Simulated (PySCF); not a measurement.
Gas-phase reaction: SiO + SiF2 → SiOF2 + Si

Energies from PySCF, thermal terms from the rigid-rotor harmonic-oscillator model, ideal gas at 1 bar. † marks an energy on the PBE0/def2-TZVP geometry and frequencies; other levels use their own. CCSD(T) freezes the core. Open shells (unrestricted): Si (multiplicity 3); the rest are closed-shell singlets. Spin-orbit splitting is ignored; it lowers the true energy and changes the entropy of Si. SiOF2: computed as isolated molecules; such fragments, hydroxides, amides, oligomers or adducts are transient or little studied in the gas. CCSD(T) isn't extrapolated to the basis-set limit. Warning, large T1 diagnostic: SiO (CCSD(T)/def2-SVP†).

PBE0/def2-TZVP gives ΔH°(298 K) = 257 kJ.

Task: What do CCSD(T)/def2-SVP†, PBE/def2-SVP, ωB97M-V/def2-TZVP† give?

Result: CCSD(T)/def2-SVP†: 272 kJ; PBE/def2-SVP: 284 kJ; ωB97M-V/def2-TZVP†: 300 kJ. For scale, ΔH°(298 K) is 257 kJ at this level, 300 kJ at ωB97M-V/def2-TZVP†, and runs from 170 to 300 kJ over the 20 levels computed († marks an energy on the PBE0/def2-TZVP geometry).
